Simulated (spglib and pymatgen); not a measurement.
# Ce7Rh3 in P6₃mc

Space group P6₃mc (No. 186); a = b = 9.814 Å, c = 6.137 Å, α = β = 90.00°, γ = 120.00°

```csv
atom,site,symmetry,x,y,z
Ce,2b,3m.,0.3333,0.6667,0.0585
Ce,6c,.m.,0.1284,0.2568,0.2543
Ce,6c,.m.,0.5385,0.0771,0.0421
Rh,6c,.m.,0.3719,0.1860,0.2980
```

In the conventional cell, repeated periodically, the Rh atom at (0.3719, 0.1860, 0.2980) of the first cell is replaced by Sc; no atom relaxes.

Give the symmetry of the changed crystal and its independent sites.

Monoclinic, point group m (order 2, from 12), Pearson symbol mS40. Geometry alone; nothing is said of energy. Sites in one of the equivalent settings:

Space group Cm (No. 8); a = 16.9986 Å, b = 9.8142 Å, c = 6.1371 Å, α = 90.00°, β = 90.00°, γ = 90.00°

```
atom  site  symmetry       x       y       z
----  ----  --------  ------  ------  ------
Ce      2a         m  0.3333  0.0000  0.5585
Ce      2a         m  0.1667  0.5000  0.0585
Ce      4b         1  0.4358  0.3074  0.7543
Ce      4b         1  0.0642  0.1926  0.2543
Ce      2a         m  0.1284  0.0000  0.7543
Ce      2a         m  0.3716  0.5000  0.2543
Ce      4b         1  0.2307  0.3078  0.5421
Ce      4b         1  0.2693  0.1922  0.0421
Ce      2a         m  0.0385  0.5000  0.5421
Ce      2a         m  0.4615  0.0000  0.0421
Rh      4b         1  0.0930  0.2789  0.7980
Rh      4b         1  0.4070  0.2211  0.2980
Rh      2a         m  0.3140  0.5000  0.7980
Sc      2a         m  0.1860  0.0000  0.2980
```

Coordinates from mp-1106144 of the Materials Project (computed, not measured). Analysis: spglib and pymatgen, 0.01 Å.
